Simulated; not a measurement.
A user runs the unnamed code on CdGeAs2 (I-42d, 8 atoms in the cell) and asks whether the run is sound. The aim is a self-consistent single point with DFT, PBE, plane waves, PAW files.

This input was run:

Input for a build of the unnamed code from before 0.2:
```yaml
crystal:
  lattice:
    - [-2.99694500, 2.99694500, 5.67958900]
    - [2.99694500, -2.99694500, 5.67958900]
    - [2.99694500, 2.99694500, -5.67958900]
  atoms:
    - { symbol: Cd, position: [0.25000000, 0.75000000, 0.50000000] }
    - { symbol: Cd, position: [0.50000000, 0.50000000, 0.00000000] }
    - { symbol: Ge, position: [0.00000000, 0.00000000, 0.00000000] }
    - { symbol: Ge, position: [0.75000000, 0.25000000, 0.50000000] }
    - { symbol: As, position: [0.87500000, 0.34622000, 0.97122000] }
    - { symbol: As, position: [0.65378000, 0.62500000, 0.52878000] }
    - { symbol: As, position: [0.37500000, 0.90378000, 0.02878000] }
    - { symbol: As, position: [0.09622000, 0.12500000, 0.47122000] }
kpoints:
  mp_grid: { grid: [5, 5, 5] }
hamiltonian:
  xc: pbe
  pseudopotentials: { paw: { folder: ./paw }, kind: paw }
scf:
  occupations: { method: gaussian, width: 1.0 }
output:
  forces: true
  eigenvalues: true
  stress: true
```

Log, with long lists cut:

```
WARN basis.ecutwfc = 420 eV, the default
WARN dft: RAYON_NUM_THREADS=1 ignored (pool sized by the plan → 1); use --threads N
scf.n_bands auto-derived: 85 (N_el = 128.0; filled up to band 64; 77 by the electrons, moments and atoms)
Pseudopotentials: kind: paw
Pseudopotential: Cd, paw, valence charge 20
Pseudopotential: Ge, paw, valence charge 14
Pseudopotential: As, paw, valence charge 15
Crystal: 8 atoms, lattice volume = 204.049 Å³
Basis set: ecut = 420 eV, 4027 PW (Γ), exchange–correlation on 96×96×96 points (8 copies of the dense FFT grid, shifted against one another)
Bands: 85, of which v1, the nominal top of the filled ones, is band 64 counted from 1 (63 counted from 0)
Symmetry: 8 space group operations
Space group: I-42d (ITA 122), of the structure as read, at distance tolerance 5.9e-5 Å
k-points: 18 of 125 (time reversal used)
Initial density: superposition of atomic densities (chi_scale 0.1, normalization cell, long waves kept (reshape's long-wave potential 0.03 eV rms))
Initial wavefunctions: pseudopotential atomic-orbital guess
Eigensolver: davidson
Functional: x = pbe(κ = 0.804, μ = 0.2195149727645171), c = pbe(β = 0.06672455060314922)
SCF iter   1: F=—  HF=-44525.069984 eV  |F-HF|=—  |Δ(HF+E_count)|=         —  Δρ=3.41e-2  dr2=2.36e0  ethr=3.10e-3  ⟨swp⟩=6.4  Hψ=5563  notcnv=0
all-band conjugate gradients solve this SCF's bands
preconditioner: auto → Kerker (q_TF=auto, 2.524 Å⁻¹)
SCF iter   2: F=—  HF=-44524.673997 eV  |F-HF|=—  |Δ(HF+E_count)|=   3.96e-1  Δρ=1.88e-2  dr2=8.15e-1  ethr=1.84e-3  ⟨swp⟩=2.0  Hψ=1917  notcnv=0
   [... lines left out ...]
SCF iter   6: F=—  HF=-44524.548419 eV  |F-HF|=—  |Δ(HF+E_count)|=   1.12e-4  Δρ=7.62e-5  dr2=1.46e-5  ethr=1.60e-7  ⟨swp⟩=2.0  Hψ=2640  notcnv=0  defer=10
SCF iter   7: F=—  HF=-44524.548425 eV  |F-HF|=—  |Δ(HF+E_count)|=   6.57e-6  Δρ=1.87e-5  dr2=1.43e-6  ethr=1.14e-8  ⟨swp⟩=2.0  Hψ=2500  notcnv=0  defer=10
SCF iter   8: F=-44524.548425 eV  HF=-44524.548425 eV  |F-HF|=8.06e-8  |Δ(HF+E_count)|=   1.11e-7  Δρ=4.67e-6  dr2=3.60e-8  ethr=7.81e-11  ⟨swp⟩=10.9  Hψ=8490  notcnv=0
SCF 1 converged in 8 iterations: F = -44524.548425 eV  dr2 = 3.60e-8
Free energy (F): -44524.548425 eV
Internal energy: -44523.792473 eV  (E = F + TS)
E sigma→0 (E₀):  -44524.170449 eV
Entropy (-TS):   -0.755952 eV (-94.494 meV/atom)
Fermi energy:    8.542027 eV
--- Forces (eV/Å), atoms counted from 1 ---
  atom   1  Cd    -0.00000000    -0.00000000    -0.00000000
  atom   2  Cd    -0.00000000     0.00000000    -0.00000000
  atom   3  Ge     0.00000000     0.00000000    -0.00000000
  atom   4  Ge     0.00000000    -0.00000000    -0.00000000
  atom   5  As     0.19879952    -0.00000000     0.00000000
  atom   6  As    -0.00000000    -0.19879952     0.00000000
  atom   7  As    -0.19879952    -0.00000000     0.00000000
  atom   8  As    -0.00000000     0.19879952     0.00000000
--- Stress (GPa, compression-positive) ---
        2.378699      -0.000000       0.000000
        0.000000       2.378699      -0.000000
        0.000000      -0.000000       2.418645
  P = ⅓ Tr σ = 2.3920 GPa (23.920 kbar)
  The stress holds the Pulay correction. Without it, at fixed plane waves, as pw.x and ABINIT print it: P = 2.3617 GPa
```

Is anything amiss in this input, and did it matter?

The run is not sound. The fault is a smearing width that is far too large. A width of many tenths of an electronvolt moves electrons far across the Fermi level or the gap, and the free energy and its derivatives carry a large smearing term. To fix it, use a width small against the gap or band features. The run converged in 8 iterations without an error; against the sound input the free energy falls by 25.7 meV/atom, the pressure goes from 1.71 to 2.39 GPa and the largest force goes from 0.136 to 0.199 eV/Å.

An input that runs soundly differs in these lines (not the only fix; some lines may just follow from the change or write a value another way):
```diff
-  occupations: { method: gaussian, width: 1.0 }
+  occupations: { method: gaussian, width: 0.136 }
```

With that input, the run converged in 10 iterations: free energy E − TS (on the zero of these files) -44524.3425 eV; pressure 1.71 GPa; largest force (vector length) 0.136 eV/Å (DFT, PBE, plane waves, PAW files).

On the sound input: the starting cell comes from a database of computed structures (which also holds hypothetical and non-ambient phases and stackings), without a prior relaxation at this level. Its lattice was rescaled by a random factor within 2.5 % of one. The unnamed code's pressure includes its estimate of the finite-basis (Pulay) stress. A gap is left out here, as mesh or smearing make it unsure.
